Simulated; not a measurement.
**Vibrations of species on the Si face of 3C-SiC(111)**

Aim: bond lengths and vibrational modes of species bound on the Si face of 3C-SiC(111).

Calculated with an electronic-structure code; DFT PBE, scalar-relativistic, plane waves, PAW; PAW set soft_1.

Report form: the programs' logs are mostly left out.

### Step 1. The bulk crystal behind the slab

It takes space group F-43m (No. 216, cubic). The conventional cell has a = 4.370 Å, b = 4.370 Å, c = 4.370 Å, α = 90.00°, β = 90.00°, γ = 90.00°. Nearest to Si lie 4 C at 1.89 Å. Nearest to C lie 4 Si at 1.89 Å. Farther neighbours are not listed.

### Step 2. Relaxation of the host

The host crystal is relaxed at the same level, and its volume sets the scale of the cells that follow.

input.yaml reads:

```yaml
crystal:
  lattice:
    - [0.0, 2.185, 2.185]
    - [2.185, 0.0, 2.185]
    - [2.185, 2.185, 0.0]
  atoms:
    - { symbol: Si, position: [0.0, 0.0, 0.0] }
    - { symbol: C, position: [0.25, 0.25, 0.25] }
kpoints:
  mp_grid: { grid: [12, 12, 12] }
hamiltonian:
  xc: pbe
  pseudopotentials: { kind: paw, paw: { folder: soft_1 } }
scf:
  occupations: { method: gaussian, width: 0.02 }
output:
  forces: true
  stress: true
  eigenvalues: true
relax:
  adjacent_minimum: "off"
  f_tol: 0.002
  max_steps: 60
  cell: { stress_tol: 0.02 }
```

Launch:

```sh
dft run input.yaml --threads 8 --pin off --max-ram 20480MiB --backend cpu --events-out ev --progress --plain --runs-dir out
```

It took 2.2 s on 8 threads of Arm Neoverse N1, shared host; peak memory 0.3 GiB.

Relaxation path:

| step | energy less that of the first step (eV) | largest force component (eV/Å) | pressure (GPa) | volume (Å³) |
| --- | --- | --- | --- | --- |
| 1 | 0.0000 | 0.0000 | 1.44 | 20.86 |
| 2 | -0.0004 | 0.0000 | 0.67 | 20.94 |
| 3 | -0.0005 | 0.0000 | 0.01 | 21.00 |
| 4* | -0.0006 | 0.0000 | 0.02 | 21.00 |

Relaxation steps marked * repeat the geometry before them on a plane-wave basis chosen anew for their cell, so energy and pressure can jump there.

Forces are held to the 24 operations that the run works with; a distortion that breaks them can't arise in this run.

| conventional cell, symmetrised | before | after | change |
| --- | --- | --- | --- |
| a (Å) | 4.370 | 4.380 | +0.2 % |
| b (Å) | 4.370 | 4.380 | +0.2 % |
| c (Å) | 4.370 | 4.380 | +0.2 % |
| volume (Å³/atom) | 10.43 | 10.50 | +0.7 % |

The relaxed structure:

```
Si C
1.0
     0.00000    2.18980    2.18980
     2.18980    0.00000    2.18980
     2.18980    2.18980    0.00000
Si C
1 1
Cartesian
  0.0000 0.0000 0.0000
  1.0949 1.0949 1.0949
```

This step gave:

```
pressure          : 0.01707 GPa
gap on the k-mesh : 1.373 eV
volume per atom   : 10.50 Å³
```

The forces vanish by symmetry.

### Step 3. Relaxation in the fixed cell: H

The slab carries H. Its plane takes the lattice constant of the bulk relaxed at this level. The lowest layers and the H atoms that close the back face are held, and the other atoms relax. The program lengthens the typed cell of 28.3 Å along the normal to 50.4 Å, as its cut-off of the electrostatics needs, and moves no atom.

System of this step: H on the Si face of 3C-SiC(111). The cell holds 12 atoms: 5 C, 5 Si and 2 H. Cell: a = 3.097 Å, b = 3.097 Å, c = 50.404 Å, α = 90.0°, β = 90.0°, γ = 120.0°. It derives from SiC. Vacuum lies along c.

input.yaml reads:

```yaml
crystal:
  lattice:
    - [3.0968445432, 0.0, 0.0]
    - [-1.5484222716, 2.6819455858, 0.0]
    - [0.0, 0.0, 28.3349159162]
  atoms:
    - { symbol: C, position: [0.0, 0.0, 0.304179] }
    - { symbol: Si, position: [0.333333, 0.666667, 0.326488] }
    - { symbol: C, position: [0.333333, 0.666667, 0.393417] }
    - { symbol: Si, position: [0.666667, 0.333333, 0.415727] }
    - { symbol: C, position: [0.666667, 0.333333, 0.482656] }
    - { symbol: Si, position: [0.0, 0.0, 0.504965] }
    - { symbol: C, position: [0.0, 0.0, 0.571894] }
    - { symbol: Si, position: [0.333333, 0.666667, 0.594203] }
    - { symbol: C, position: [0.333333, 0.666667, 0.661132] }
    - { symbol: Si, position: [0.666667, 0.333333, 0.683442] }
    - { symbol: H, position: [0.0, 0.0, 0.265272] }
    - { symbol: H, position: [0.666667, 0.333333, 0.734728] }
  periodic: [true, true, false]
kpoints:
  mp_grid: { grid: [10, 10, 1] }
hamiltonian:
  xc: pbe
  pseudopotentials: { kind: paw, paw: { folder: soft_1 } }
scf:
  occupations: { method: gaussian, width: 0.03 }
output:
  forces: true
  eigenvalues: true
relax:
  adjacent_minimum: "off"
  f_tol: 0.003
  max_steps: 120
  constraints: [{ sites: [0, 1, 10] }]
```

Wall time 39 s (8 threads); peak memory 1 GiB; 4.8 min of CPU time.

Relaxation path:

| step | energy less that of the first step (eV) | largest force component (eV/Å) |
| --- | --- | --- |
| 1 | 0.0000 | 1.0715 |
| 2 | -0.0186 | 0.3045 |
| 3 | -0.0209 | 0.0125 |
| 4 | -0.0209 | 0.0130 |
| 5 | -0.0209 | 0.0043 |
| 6 | -0.0209 | 0.0003 |

The run keeps the 6 symmetry operations that it works with, so distortions that break them were not tested.

The atoms that moved most (Å):

| atom | dx | dy | dz | length |
| --- | --- | --- | --- | --- |
| H12 | 0.000 | 0.000 | 0.031 | 0.031 |
| Si10 | 0.000 | 0.000 | -0.016 | 0.016 |

The largest force component left on a free atom is 0.28 meV/Å.

### Step 4. Force constants among chosen sites: H

Only 6 sites are displaced (3 Si, 2 C and 1 H), with their periodic images, and all others stay at rest. This gives the modes that are localised on these sites for less work than the whole matrix.

input.yaml reads:

```yaml
crystal:
  lattice:
    - [3.0968442775, 0.0, 0.0]
    - [-1.5484221388, 2.6819458159, 0.0]
    - [0.0, 0.0, 50.4039925727]
  atoms:
    - { symbol: C, position: [0.0, 0.0, 0.1709961046] }
    - { symbol: Si, position: [0.3333333333, 0.6666666667, 0.1835372469] }
    - { symbol: C, position: [0.3333333333, 0.6666666667, 0.2210980442] }
    - { symbol: Si, position: [0.6666666667, 0.3333333333, 0.233643561] }
    - { symbol: C, position: [0.6666666667, 0.3333333333, 0.2712629012] }
    - { symbol: Si, position: [0.0, 0.0, 0.2838094297] }
    - { symbol: C, position: [0.0, 0.0, 0.3214340844] }
    - { symbol: Si, position: [0.3333333333, 0.6666666667, 0.333973915] }
    - { symbol: C, position: [0.3333333333, 0.6666666667, 0.3716076838] }
    - { symbol: Si, position: [0.6666666667, 0.3333333333, 0.3838882399] }
    - { symbol: H, position: [0.0, 0.0, 0.1491242942] }
    - { symbol: H, position: [0.6666666667, 0.3333333333, 0.4136538601] }
  periodic: [true, true, false]
kpoints:
  mp_grid: { grid: [10, 10, 1] }
hamiltonian:
  xc: pbe
  pseudopotentials: { kind: paw, paw: { folder: soft_1 } }
scf:
  occupations: { method: gaussian, width: 0.03 }
output:
  eigenvalues: true
phonons:
  method: fd
  supercell: [1, 1, 1]
  displaced_sites: [5, 6, 7, 8, 9, 11]
  rigid_motions: translations
```

Run time: 1.8 min. Hardware: 8 threads; peak memory 1.2 GiB.

The other atoms of the cell are at rest; shares are of the kinetic energy, a minus sign marks an imaginary mode, and where like sites share a mode the one named is one choice of several. Modes of the displaced sites:

| mode | frequency (cm⁻¹) | share of Si (%) | share of C (%) | share of H (%) | site with the largest share | its share (%) |
| --- | --- | --- | --- | --- | --- | --- |
| 1 | 84.3 | 72 | 27 | 2 | Si10 | 48 |
| 2 | 84.3 | 72 | 27 | 2 | Si10 | 48 |
| 3 | 144.1 | 76 | 22 | 2 | Si10 | 46 |
| 4 | 213.9 | 74 | 26 | 0 | Si8 | 48 |
| 5 | 213.9 | 74 | 26 | 0 | Si8 | 48 |
| 6 | 399.9 | 82 | 16 | 1 | Si10 | 33 |
| 7 | 430.9 | 100 | 0 | 0 | Si6 | 98 |
| 8 | 430.9 | 100 | 0 | 0 | Si6 | 98 |
| 9 | 566.4 | 97 | 3 | 0 | Si6 | 53 |
| 10 | 734.4 | 0 | 7 | 93 | H12 | 93 |
| 11 | 734.4 | 0 | 7 | 93 | H12 | 93 |
| 12 | 758.7 | 27 | 73 | 0 | C7 | 65 |
| 13 | 758.7 | 27 | 73 | 0 | C7 | 65 |
| 14 | 779.1 | 28 | 67 | 5 | C9 | 59 |
| 15 | 779.1 | 28 | 67 | 5 | C9 | 59 |
| 16 | 852.3 | 14 | 85 | 0 | C9 | 52 |
| 17 | 918.2 | 27 | 73 | 0 | C7 | 45 |
| 18 | 2141.2 | 4 | 0 | 96 | H12 | 96 |

The same force constants with another mass on the added atoms, against the natural mean mass; listed are the real modes with at least half of their motion on these atoms, followed through small steps of mass, less those that pass through avoided crossings, where the squared overlap of new and old mass-weighted patterns is under 0.8. Modes after a change of mass:

| substitution | mode | frequency (cm⁻¹) | after (cm⁻¹) | ratio |
| --- | --- | --- | --- | --- |
| D for H | 10 | 734.4 | 526.1 | 1.396 |
| D for H | 11 | 734.4 | 526.1 | 1.396 |
| D for H | 18 | 2141.2 | 1543.0 | 1.388 |

The highest mode of the block lies at 2141.2 cm⁻¹; the acoustic sum rule moved it by 0.0 cm⁻¹.

### Step 5. Relaxation in the fixed cell: OH

The slab carries OH. Its plane takes the lattice constant of the bulk relaxed at this level. The lowest layers and the H atoms that close the back face are held, and the other atoms relax. The program lengthens the typed cell of 29.1 Å along the normal to 51.9 Å, as its cut-off of the electrostatics needs, and moves no atom.

System of this step: OH on the Si face of 3C-SiC(111). The cell holds 13 atoms: 5 C, 5 Si, 2 H and 1 O. Cell: a = 3.097 Å, b = 3.097 Å, c = 51.867 Å, α = 90.0°, β = 90.0°, γ = 120.0°. It derives from SiC. Vacuum lies along c.

input.yaml reads:

```yaml
crystal:
  lattice:
    - [3.0968445432, 0.0, 0.0]
    - [-1.5484222716, 2.6819455858, 0.0]
    - [0.0, 0.0, 29.066518706]
  atoms:
    - { symbol: C, position: [0.0, 0.0, 0.296523] }
    - { symbol: Si, position: [0.333333, 0.666667, 0.318271] }
    - { symbol: C, position: [0.333333, 0.666667, 0.383515] }
    - { symbol: Si, position: [0.666667, 0.333333, 0.405263] }
    - { symbol: C, position: [0.666667, 0.333333, 0.470507] }
    - { symbol: Si, position: [0.0, 0.0, 0.492255] }
    - { symbol: C, position: [0.0, 0.0, 0.557499] }
    - { symbol: Si, position: [0.333333, 0.666667, 0.579247] }
    - { symbol: C, position: [0.333333, 0.666667, 0.644492] }
    - { symbol: Si, position: [0.666667, 0.333333, 0.66624] }
    - { symbol: H, position: [0.0, 0.0, 0.258595] }
    - { symbol: O, position: [0.666667, 0.333333, 0.727613] }
    - { symbol: H, position: [0.951451, 0.333333, 0.741405] }
  periodic: [true, true, false]
kpoints:
  mp_grid: { grid: [10, 10, 1] }
hamiltonian:
  xc: pbe
  pseudopotentials: { kind: paw, paw: { folder: soft_1 } }
scf:
  occupations: { method: gaussian, width: 0.03 }
output:
  forces: true
  eigenvalues: true
relax:
  adjacent_minimum: "off"
  f_tol: 0.003
  max_steps: 120
  constraints: [{ sites: [0, 1, 10] }]
```

Elapsed: 5.1 min, on 8 threads; peak memory 1.4 GiB; 40 min of CPU time.

The steps of the relaxation:

| step | energy less that of the first step (eV) | largest force component (eV/Å) |
| --- | --- | --- |
| 1 | 0.0000 | 2.6406 |
| 2 | -0.1404 | 1.5704 |
| 3 | -0.1947 | 0.3539 |
| 4 | -0.2057 | 0.2077 |
| 5 | -0.2099 | 0.1642 |
| 6 | -0.2113 | 0.0132 |
| 7 | -0.2113 | 0.0131 |
| 8 | -0.2114 | 0.0090 |
| 9 | -0.2114 | 0.0067 |
| 10 | -0.2071 | 0.3191 |
| 11 | -0.2114 | 0.0003 |
| 12 | -0.2114 | 0.0002 |

Relaxation step 10 was tried and not accepted.

The atoms that moved most (Å):

| atom | dx | dy | dz | length |
| --- | --- | --- | --- | --- |
| H13 | -0.250 | -0.362 | -0.096 | 0.451 |
| O12 | -0.122 | 0.072 | -0.139 | 0.198 |
| Si10 | -0.013 | 0.009 | -0.019 | 0.025 |
| C9 | -0.006 | 0.005 | 0.002 | 0.008 |

The largest force component left on a free atom is 0.24 meV/Å.

### Step 6. Modes of the chosen sites: OH

Only 7 sites are displaced (3 Si, 2 C, 1 O and 1 H), with their periodic images, and all others stay at rest. This gives the modes that are localised on these sites for less work than the whole matrix.

input.yaml reads:

```yaml
crystal:
  lattice:
    - [3.0968445432, 0.0, 0.0]
    - [-1.5484222716, 2.6819455858, 0.0]
    - [0.0, 0.0, 51.8672117929]
  atoms:
    - { symbol: C, position: [0.0, 0.0, 0.1661722508] }
    - { symbol: Si, position: [0.333333, 0.666667, 0.1783598859] }
    - { symbol: C, position: [0.3333979393, 0.6667354881, 0.2148605345] }
    - { symbol: Si, position: [0.6667404777, 0.3334126505, 0.2270515126] }
    - { symbol: C, position: [0.6667794005, 0.3334780286, 0.2636097282] }
    - { symbol: Si, position: [0.0001151261, 0.0001621841, 0.2757971675] }
    - { symbol: C, position: [0.0001000812, 0.0002682696, 0.3123580397] }
    - { symbol: Si, position: [0.3334040388, 0.6669796531, 0.3245523228] }
    - { symbol: C, position: [0.3320965726, 0.6683688991, 0.3612079903] }
    - { symbol: Si, position: [0.6639548896, 0.3365356004, 0.3729971155] }
    - { symbol: H, position: [0.0, 0.0, 0.1449173022] }
    - { symbol: O, position: [0.6406605628, 0.3599966505, 0.4050677096] }
    - { symbol: H, position: [0.8031709404, 0.1983157343, 0.4136285719] }
  periodic: [true, true, false]
kpoints:
  mp_grid: { grid: [10, 10, 1] }
hamiltonian:
  xc: pbe
  pseudopotentials: { kind: paw, paw: { folder: soft_1 } }
scf:
  occupations: { method: gaussian, width: 0.03 }
output:
  eigenvalues: true
phonons:
  method: fd
  supercell: [1, 1, 1]
  displaced_sites: [5, 6, 7, 8, 9, 11, 12]
  rigid_motions: translations
```

Wall time 12 min (8 threads); peak memory 1.6 GiB.

The other atoms of the cell are at rest; shares are of the kinetic energy, a minus sign marks an imaginary mode, and where like sites share a mode the one named is one choice of several. Modes of the displaced sites:

| mode | frequency (cm⁻¹) | share of Si (%) | share of C (%) | share of O (%) | share of H (%) | site with the largest share | its share (%) |
| --- | --- | --- | --- | --- | --- | --- | --- |
| 1 | 72.6 | 50 | 18 | 28 | 3 | Si10 | 35 |
| 2 | 74.2 | 54 | 20 | 25 | 2 | Si10 | 37 |
| 3 | 127.9 | 59 | 17 | 23 | 1 | Si10 | 37 |
| 4 | 163.2 | 26 | 11 | 33 | 30 | O12 | 33 |
| 5 | 196.3 | 53 | 20 | 25 | 2 | Si8 | 49 |
| 6 | 220.5 | 64 | 23 | 2 | 10 | Si8 | 33 |
| 7 | 253.2 | 39 | 14 | 41 | 6 | O12 | 41 |
| 8 | 292.0 | 5 | 1 | 37 | 56 | H13 | 56 |
| 9 | 370.5 | 68 | 17 | 14 | 1 | Si8 | 29 |
| 10 | 431.0 | 100 | 0 | 0 | 0 | Si6 | 98 |
| 11 | 431.1 | 100 | 0 | 0 | 0 | Si6 | 98 |
| 12 | 555.1 | 90 | 6 | 4 | 0 | Si6 | 58 |
| 13 | 756.3 | 26 | 74 | 0 | 0 | C7 | 49 |
| 14 | 759.9 | 27 | 73 | 0 | 0 | C7 | 68 |
| 15 | 770.7 | 28 | 72 | 0 | 0 | C9 | 49 |
| 16 | 784.8 | 26 | 72 | 2 | 1 | C9 | 67 |
| 17 | 808.6 | 14 | 62 | 24 | 1 | C9 | 51 |
| 18 | 897.6 | 28 | 64 | 8 | 0 | C7 | 64 |
| 19 | 958.7 | 40 | 35 | 24 | 1 | Si10 | 35 |
| 20 | 1034.2 | 3 | 0 | 5 | 91 | H13 | 91 |
| 21 | 3622.3 | 0 | 0 | 6 | 94 | H13 | 94 |

The same force constants with another mass on the added atoms, against the natural mean mass; listed are the real modes with at least half of their motion on these atoms, followed through small steps of mass, less those that pass through avoided crossings, where the squared overlap of new and old mass-weighted patterns is under 0.8. Modes after a change of mass:

| substitution | mode | frequency (cm⁻¹) | after (cm⁻¹) | ratio |
| --- | --- | --- | --- | --- |
| D for H | 8 | 292.0 | 256.9 | 1.137 |
| D for H | 21 | 3622.3 | 2637.5 | 1.373 |

The highest mode of the block lies at 3622.3 cm⁻¹; the acoustic sum rule moved it by 0.0 cm⁻¹.

### Step 7. Letting the atoms settle: CH3

The slab carries CH3. Its plane takes the lattice constant of the bulk relaxed at this level. The lowest layers and the H atoms that close the back face are held, and the other atoms relax. The program lengthens the typed cell of 29.2 Å along the normal to 52.0 Å, as its cut-off of the electrostatics needs, and moves no atom.

System of this step: CH3 on the Si face of 3C-SiC(111). The cell holds 15 atoms: 6 C, 5 Si and 4 H. Its edges and angles: a = 3.097 Å, b = 3.097 Å, c = 52.048 Å, α = 90.0°, β = 90.0°, γ = 120.0°. It derives from SiC. Vacuum lies along c.

input.yaml reads:

```yaml
crystal:
  lattice:
    - [3.0968445432, 0.0, 0.0]
    - [-1.5484222716, 2.6819455858, 0.0]
    - [0.0, 0.0, 29.1567163102]
  atoms:
    - { symbol: C, position: [0.0, 0.0, 0.295605] }
    - { symbol: Si, position: [0.333333, 0.666667, 0.317286] }
    - { symbol: C, position: [0.333333, 0.666667, 0.382328] }
    - { symbol: Si, position: [0.666667, 0.333333, 0.404009] }
    - { symbol: C, position: [0.666667, 0.333333, 0.469052] }
    - { symbol: Si, position: [0.0, 0.0, 0.490732] }
    - { symbol: C, position: [0.0, 0.0, 0.555775] }
    - { symbol: Si, position: [0.333333, 0.666667, 0.577455] }
    - { symbol: C, position: [0.333333, 0.666667, 0.642498] }
    - { symbol: Si, position: [0.666667, 0.333333, 0.664179] }
    - { symbol: H, position: [0.0, 0.0, 0.257795] }
    - { symbol: C, position: [0.666667, 0.333333, 0.729143] }
    - { symbol: H, position: [0.051453, 0.517861, 0.742205] }
    - { symbol: H, position: [0.482137, 0.53359, 0.742205] }
    - { symbol: H, position: [0.466412, 0.948547, 0.742205] }
  periodic: [true, true, false]
kpoints:
  mp_grid: { grid: [10, 10, 1] }
hamiltonian:
  xc: pbe
  pseudopotentials: { kind: paw, paw: { folder: soft_1 } }
scf:
  occupations: { method: gaussian, width: 0.03 }
output:
  forces: true
  eigenvalues: true
relax:
  adjacent_minimum: "off"
  f_tol: 0.003
  max_steps: 120
  constraints: [{ sites: [0, 1, 10] }]
```

The job ended after 90 s (8 threads; peak memory 1.2 GiB; 11 min of CPU time).

(Continued in part 2 of 2.)

[Logs are printed without paths, hosts, clocks, repeated set-up lines and the standing remarks that a program may print on its own settings, such as how far it seeks lower states.]

[Hosts, paths, dates, database ids (printed as entryN), source tags and the programs' standing remarks are cut or masked in the printed files.]
